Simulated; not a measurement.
# Bands, cutoff and cost in G0W0 for GeH/GeH (chair multilayer)

How do accuracy and time trade against each other in G0W0 on GeH/GeH (chair multilayer)?

Method: G0W0 on PBE, plane waves, PAW; PAW set soft_1.

**1. Set-up**

The cell holds 8 atoms: 4 Ge and 4 H. Cell: a = 4.047 Å, b = 4.047 Å, c = 40.600 Å, α = 90.0°, β = 90.0°, γ = 120.0°. Regions: layer 1 (GeH), 4 atoms (2 Ge and 2 H); layer 2 (GeH), 4 atoms (2 Ge and 2 H). Vacuum lies along c.

The structure was relaxed with PBE-D3(BJ). The runs that relaxed it are not among those shown. The Coulomb interaction is cut off across the vacuum.

**2. 193 empty bands, screening to 28 eV**

Now the one-shot GW correction: screening in the RPA, then the self-energy of the levels asked for. This step takes PAW set soft_1 files.

Input file input.yaml:

```yaml
crystal:
  lattice:
    - [4.0468565265, 0.0, 0.0]
    - [-2.0234282633, 3.5046805574, 0.0]
    - [0.0, 0.0, 40.6]
  atoms:
    - { symbol: Ge, position: [0.3333333333, 0.6666666667, 0.4493656809] }
    - { symbol: Ge, position: [0.6666666667, 0.3333333333, 0.4312639235] }
    - { symbol: H, position: [0.3333333333, 0.6666666667, 0.4874590013] }
    - { symbol: H, position: [0.6666666667, 0.3333333333, 0.3930794254] }
    - { symbol: Ge, position: [0.3333333333, 0.6666666667, 0.5687360765] }
    - { symbol: Ge, position: [0.6666666667, 0.3333333333, 0.5506343191] }
    - { symbol: H, position: [0.3333333333, 0.6666666667, 0.6069205746] }
    - { symbol: H, position: [0.6666666667, 0.3333333333, 0.5125409987] }
  periodic: [true, true, false]
kpoints:
  mp_grid: { grid: [3, 3, 1] }
hamiltonian:
  xc: pbe
  pseudopotentials: { kind: paw, paw: { folder: soft_1 } }
scf:
  occupations: { method: fixed }
gw:
  n_empty_bands: 193
  ecut_chi: 28
  qp_bands: [v2, c2]
  qp_kpoints: band_edges
  screening: { model: contour_deformation }
```

The run is started by

```sh
$ dft run input.yaml --threads 4 --pin off --max-ram 17510MiB --backend cpu --events-out ev --progress --plain --runs-dir out
```

Numbers of over 12 decimals in the logs are rounded to 6 here.

Log:

```text
Engine: dft, x86_64-unknown-linux-gnu
Pseudopotentials: kind: paw
Pseudopotential: Ge, paw, valence charge 14, recommended cutoff 420 eV (normal), soft_1/Ge.paw
Pseudopotential: H, paw, valence charge 1, recommended cutoff 420 eV (normal), soft_1/H.paw
Functional definition: PBE
  parameter kappa = 0.804
  parameter beta = 0.066725
  exchange = pbe_x(kappa = kappa, mu = beta*pi^2/3)
  correlation = pbe_c(beta = beta)
Crystal: 8 atoms, lattice volume = 575.827 Å³
Basis set: ecut = 420 eV, 11295 PW (Γ)
Bands: 38, of which v1, the nominal top of the filled ones, is band 30 counted from 1 (29 counted from 0)
Symmetry: 12 space group operations
Space group: P-3m1 (ITA 164), of the structure as read, at distance tolerance 8.3e-5 Å
k-points: 3 of 9
Non-local potential: Ge, projectors of the file, l = 0: 2, l = 1: 2, l = 2: 3, l = 3: 1
Non-local potential: H, projectors of the file, l = 0: 2, l = 1: 1
PAW form: soft (Blöchl's): semilocal exchange-correlation on the pseudo side does not see the compensation charge
PAW one-centre angular grid: Ge, 590 points (default); XC on 64 Gauss nodes
PAW one-centre angular grid: H, 110 points (default); XC on 64 Gauss nodes
Initial density: superposition of atomic densities (neutral atoms: chi_scale 0, normalization atom)
Initial wavefunctions: pseudopotential atomic-orbital guess
Functional: x = pbe(κ = 0.804, μ = 0.219515), c = pbe(β = 0.066725)
SCF iter   1: F=—  HF=-17242.826510 eV  |F-HF|=—  |Δ(HF+E_count)|=         —  Δρ=2.79e-2  dr2=3.71e0  ethr=3.10e-3  ⟨swp⟩=6.0  Hψ=442  notcnv=0  defer=17
preconditioner: auto → Resta (q_TF=auto, 1.872 Å⁻¹)  ε∞=1.5  [insulator: Δε(μ)=0.991 eV  Ē_g=9.636 eV  n_scr=66 (ndim 8)  ℏωp=6.9 eV  f_vac=0.733  ε∞_Penn≈1.5  vacuum switching on, ρ_ref=6.7e-3 e/Å³]
SCF iter   2: F=—  HF=-17242.014225 eV  |F-HF|=—  |Δ(HF+E_count)|=   8.12e-1  Δρ=1.22e-2  dr2=7.53e-1  ethr=3.10e-3  ⟨swp⟩=2.3  Hψ=168  notcnv=0  defer=17
SCF iter   3: F=—  HF=-17241.862510 eV  |F-HF|=—  |Δ(HF+E_count)|=   1.52e-1  Δρ=1.82e-3  dr2=6.41e-2  ethr=1.25e-3  ⟨swp⟩=3.0  Hψ=153  notcnv=0  defer=17
SCF iter   4: F=—  HF=-17241.854559 eV  |F-HF|=—  |Δ(HF+E_count)|=   7.95e-3  Δρ=9.87e-4  dr2=2.38e-2  ethr=1.07e-4  ⟨swp⟩=4.0  Hψ=175  notcnv=0  defer=17
SCF iter   5: F=—  HF=-17241.851741 eV  |F-HF|=—  |Δ(HF+E_count)|=   2.82e-3  Δρ=3.83e-4  dr2=1.89e-3  ethr=3.96e-5  ⟨swp⟩=3.0  Hψ=148  notcnv=0  defer=17
SCF iter   6: F=—  HF=-17241.851943 eV  |F-HF|=—  |Δ(HF+E_count)|=   2.02e-4  Δρ=8.81e-5  dr2=6.83e-5  ethr=3.16e-6  ⟨swp⟩=3.7  Hψ=231  notcnv=0  defer=17
SCF iter   7: F=—  HF=-17241.851970 eV  |F-HF|=—  |Δ(HF+E_count)|=   2.69e-5  Δρ=2.66e-5  dr2=3.25e-6  ethr=1.14e-7  ⟨swp⟩=2.0  Hψ=213  notcnv=0  defer=17
SCF iter   8: F=—  HF=-17241.851975 eV  |F-HF|=—  |Δ(HF+E_count)|=   4.34e-6  Δρ=5.77e-6  dr2=3.05e-7  ethr=5.41e-9  ⟨swp⟩=3.7  Hψ=237  notcnv=0  defer=17
SCF iter   9: F=-17241.851975 eV  HF=-17241.851975 eV  |F-HF|=3.03e-9  |Δ(HF+E_count)|=   8.07e-8  Δρ=1.64e-6  dr2=2.53e-8  ethr=1.67e-10  ⟨swp⟩=17.0  Hψ=565  notcnv=0
SCF 1 converged in 9 iterations: F = -17241.851975 eV  dr2 = 2.53e-8
  greatest PAW one-centre occupation: 0.998 electrons in one spin orbital (limit 2), on the Ge atom at site 5 (counted from 0), in its partial waves of l = 2
NSCF: frozen V_eff on 3 k-points
G₀W₀ screening: q 1/3
[... further progress lines ...]
NSCF: frozen V_eff on 1 k-points
SCF converged after 9 iterations
Free energy (F): -17241.851975 eV
Harris-Foulkes:  -17241.851975 eV  (|F-HF|=3.03e-9)
Internal energy: -17241.851975 eV  (E = F + TS)
E sigma→0 (E₀):  -17241.851975 eV
Fermi energy:    -4.804689 eV
--- Per-component energies (eV) ---
  E_band       = -1340.861713
  E_kinetic    = 423.299399
  E_local      = -176786.020331  (includes V_loc(G=0)·N_el)
  E_nonlocal   = 879.067054
  E_hartree    = 87813.567412
  E_xc         = -319.314268
  E_vxc        = -302.719029  (∫ρ·V_xc dr)
  E_paw        = -8062.804123  (= ΣΔE_a)
  E_vpaw       = -1181.636863  (= ΣTr[D̂ρ^β])
  E_aug_tail   = -0.003644  (compensation charges beyond the density's cutoff)
  E_ewald      = 78810.356527
  E_smearing   = -0.000000  (= −TS)
  E_closure    = 0.000000  (closes the sum)
  Σ components = -17241.851975   (vs F -17241.851975, Δ=0.00e0)
--- Band table (eV) ---
  k-point 0: bands = [... 26 lower, -4.8591, -4.8591, -4.8047, -4.8047, -3.8591, -3.5808, -1.0181 (-1.0181°), -0.7486, ... 4 higher]
  k-point 1: bands = [... 26 lower, -7.5250, -7.2968, -6.1045, -6.0402, -2.8822, -2.6068, -0.9986, -0.5542 (-0.5542°), ... 4 higher]
  k-point 2: bands = [... 26 lower, -8.1253, -8.0351, -7.6566, -7.6566, -1.0528, -0.8526, -0.8526, 0.0125, ... 4 higher]
  ° read free of the cell's end (the report's vacuum.weakly_bound_levels)
--- G₀W₀: contour deformation, 6 samples at zero and on the imaginary axis and 1 off it, 9 q-points, 193 empty bands' worth ---
  eigenvalues of the whole cell's RPA ε∞ on this k-mesh (on a slab, of 1 + 4πα/V) = 1.1789, 20.7644, 20.7644; static W/v taken at q = 0 is 0.220119
  bands read: the sum over 223 bands ends inside a degenerate multiplet in 1 slot, whose members it reads at an even weight; the widest, k=2: bands 223 to 224 (counted from 1) at 1/2 each
  gw.qp_kpoints: band_edges: 2 of 3 stored k-points solved, in 1 pass; an edge of the gap read off the rows below is read off those points alone
    valence top: of the k-points left out ik 2 came nearest to being solved in a further pass, in band 29 (counted from 1, as in the quasiparticle table): it holds the edge there only if its correction is more favourable than any solved in that band by at least 2.852 eV; those differ by 0.117 eV
    conduction bottom: of the k-points left out ik 2 came nearest to being solved in a further pass, in band 31 (counted from 1, as in the quasiparticle table): it holds the edge there only if its correction is more favourable than any solved in that band by at least 2.458 eV; those differ by 0.349 eV
    ik  band        ε_KS         Σx   Σc(E_QP)       V_xc       Z   E_QP_lin       E_QP  E_QP is
     0    29     -4.8047   -15.9321     2.1940   -13.9367  0.7012    -4.6081    -4.6060  root
     0    30     -4.8047   -15.9321     2.1940   -13.9367  0.7012    -4.6081    -4.6060  root
     0    31     -3.8591   -10.0336    -3.5703   -14.3184  0.7109    -3.0992    -3.1447  root
     0    32     -3.5808    -9.5280    -3.6067   -13.7540  0.6999    -2.9194    -2.9615  root
     1    29     -6.1045   -15.3670     2.4384   -13.0104  0.6877    -6.0230    -6.0226  root
     1    30     -6.0402   -15.4361     2.4210   -13.1151  0.6903    -5.9406    -5.9401  root
     1    31     -2.8822    -7.3573    -3.6560   -11.3789  0.7112    -2.5081    -2.5166  root
     1    32     -2.6068    -7.6907    -3.7715   -11.8757  0.6981    -2.1788    -2.1933  root
```

Run time: 5.7 s. Hardware: 4 threads of AMD EPYC 9R45, shared host; peak memory 1.4 GiB.

This step gave:

| Property | Result |
| --- | --- |
| bands summed | 223 |
| plane waves in the screening matrix | 197 |
| q-points in the mesh | 9 |
| G0W0 gap on the mesh | 1.461 eV |
| k of the valence top | 0, 0, 0 |
| k of the conduction bottom | 0, 0, 0 |
| starting gap on the mesh | 0.9456 eV |
| Z at the valence top | 0.7012 |
| Z at the conduction bottom | 0.7109 |
| least direct G0W0 gap on the computed points | 1.461 eV |

The gap on the mesh goes from 0.95 eV to 1.46 eV, a correction of +0.52 eV. Between the two edge states, bare exchange in place of the xc potential would open the gap by 6.28 eV, and correlation takes back 5.76 eV.

**3. 462 empty bands, screening to 50 eV**

Another rung: the empty bands reach about as high as the screening cutoff, so the two stay in balance.

input.yaml: that of step 2 with these lines changed.

```diff
@@ -22,5 +22,6 @@
   occupations: { method: fixed }
+  convergence: { dr2_threshold: 1.0e-10 }
 gw:
-  n_empty_bands: 193
-  ecut_chi: 28
+  n_empty_bands: 462
+  ecut_chi: 50.0
   qp_bands: [v2, c2]
```

Log:

```text
[...]
Crystal: 8 atoms, lattice volume = 575.827 Å³
Basis set: ecut = 420 eV, 11295 PW (Γ)
Bands: 38, of which v1, the nominal top of the filled ones, is band 30 counted from 1 (29 counted from 0)
Symmetry: 12 space group operations
[...]
k-points: 3 of 9
[...]
SCF iter   1: F=—  HF=-17242.826510 eV  |F-HF|=—  |Δ(HF+E_count)|=         —  Δρ=2.79e-2  dr2=3.71e0  ethr=3.10e-3  ⟨swp⟩=6.0  Hψ=442  notcnv=0  defer=17
[...]
SCF iter  12: F=-17241.851975 eV  HF=-17241.851975 eV  |F-HF|=4.37e-11  |Δ(HF+E_count)|=  5.09e-11  Δρ=6.08e-8  dr2=2.33e-11  ethr=1.00e-12  ⟨swp⟩=3.0  Hψ=228  notcnv=0
SCF 1 converged in 12 iterations: F = -17241.851975 eV  dr2 = 2.33e-11
[...]
NSCF: frozen V_eff on 3 k-points
G₀W₀ screening: q 1/3
[... further progress lines ...]
[...]
SCF converged after 12 iterations
Free energy (F): -17241.851975 eV
[...]
Internal energy: -17241.851975 eV  (E = F + TS)
E sigma→0 (E₀):  -17241.851975 eV
Fermi energy:    -4.804688 eV
[...]
--- Band table (eV) ---
  k-point 0: bands = [... 26 lower, -4.8591, -4.8591, -4.8047, -4.8047, -3.8591, -3.5808, -1.0181 (-1.0181°), -0.7486, ... 4 higher]
  k-point 1: bands = [... 26 lower, -7.5250, -7.2968, -6.1045, -6.0402, -2.8822, -2.6067, -0.9986, -0.5542 (-0.5542°), ... 4 higher]
  k-point 2: bands = [... 26 lower, -8.1253, -8.0351, -7.6566, -7.6566, -1.0528, -0.8527, -0.8527, 0.0125, ... 4 higher]
  ° read free of the cell's end (the report's vacuum.weakly_bound_levels)
[...]
0    29     -4.8047   -15.9321     1.8737   -13.9368  0.6965    -4.9271    -4.9263  root
     0    30     -4.8047   -15.9321     1.8737   -13.9368  0.6965    -4.9271    -4.9263  root
     0    31     -3.8591   -10.0336    -3.7506   -14.3184  0.7053    -3.3054    -3.3249  root
     0    32     -3.5808    -9.5280    -3.7879   -13.7540  0.6946    -3.1273    -3.1426  root
     1    29     -6.1045   -15.3670     2.1543   -13.0104  0.6841    -6.3094    -6.3067  root
     1    30     -6.0402   -15.4360     2.1309   -13.1151  0.6865    -6.2323    -6.2302  root
     1    31     -2.8822    -7.3573    -3.8143   -11.3789  0.7089    -2.6721    -2.6750  root
     1    32     -2.6067    -7.6907    -3.9419   -11.8757  0.6954    -2.3591    -2.3637  root
```

The job ended after 16 s (4 threads; peak memory 3 GiB).

Numbers from this step:

| Item | Value |
| --- | --- |
| bands summed | 492 |
| plane waves in the screening matrix | 485 |
| q-points in the mesh | 9 |
| G0W0 gap on the mesh | 1.601 eV |
| k of the valence top | 0, 0, 0 |
| k of the conduction bottom | 0, 0, 0 |
| starting gap on the mesh | 0.9456 eV |
| Z at the valence top | 0.6965 |
| Z at the conduction bottom | 0.7053 |
| least direct G0W0 gap on the computed points | 1.601 eV |

Against the run with 3×3×1 mesh, 193 empty bands, screening to 28 eV, PAW set soft_1 files, the gap moves by +0.14 eV.

**4. The runs together**

Times are wall times on 4 threads of AMD EPYC 9R45, shared host, good to a factor of about two.

| mesh | files | frequency | bands summed | cutoff (eV) | start (eV) | G0W0 (eV) | time | host memory (GiB) |
| --- | --- | --- | --- | --- | --- | --- | --- | --- |
| 3×3×1 | PAW set soft_1 | contour deformation | 223 | 28 | 0.946 | 1.461 | 5.7 s | 1.4 |
| 3×3×1 | PAW set soft_1 | contour deformation | 492 | 50 | 0.946 | 1.601 | 16 s | 3.0 |

The parts of the quasiparticle energy at the two band edges (eV; QP = start + Σx + Σc − Vxc):

| run | edge | start | Σx | Σc | Vxc | Z | QP |
| --- | --- | --- | --- | --- | --- | --- | --- |
| 223 bands | valence top | -4.80 | -15.93 | 2.19 | -13.94 | 0.70 | -4.61 |
| 223 bands | conduction bottom | -3.86 | -10.03 | -3.57 | -14.32 | 0.71 | -3.14 |
| 492 bands | valence top | -4.80 | -15.93 | 1.87 | -13.94 | 0.70 | -4.93 |
| 492 bands | conduction bottom | -3.86 | -10.03 | -3.75 | -14.32 | 0.71 | -3.32 |

**5. Outcome**

```json
{
  "223 bands, 28 eV": "1.461 eV",
  "492 bands, 50 eV": "1.601 eV",
  "estimated limit in bands and cutoff": "1.72 eV",
  "mesh and start": "3×3×1, PBE"
}
```

What this shows: A line in one over the bands through the two rungs gives 1.72 eV, +0.12 eV from the top rung; with two points alone it is an unchecked estimate. The rungs stand 0.26 eV (223 bands) and 0.12 eV (492 bands) from it. From 223 to 492 bands the gap moves by +0.14 eV while the time grows 2.8-fold. Σc changes by −0.32 eV at the valence top and −0.18 eV at the conduction bottom, so both edges matter. The mesh in the plane is coarse for a sheet; gap and any exciton binding can still move on denser ones. The many-body steps are scalar-relativistic: spin-orbit coupling is not in them.

[Paths, hosts, dates, memory and timing lines, banners, echoed tables and standing remarks are left out of the program output.]

[Logs are printed without paths, hosts, clocks, repeated set-up lines and the standing remarks that a program may print on its own settings, such as how far it seeks lower states.]

[Runs of the session that timed out or met a known fault of the program may be left out.]

[Cells called generated may have been cut or substituted from an entry of the Crystallography Open Database or the Materials Project.]

[Hosts, paths, dates, database ids (printed as entryN), source tags and the programs' standing remarks are cut or masked in the printed files.]
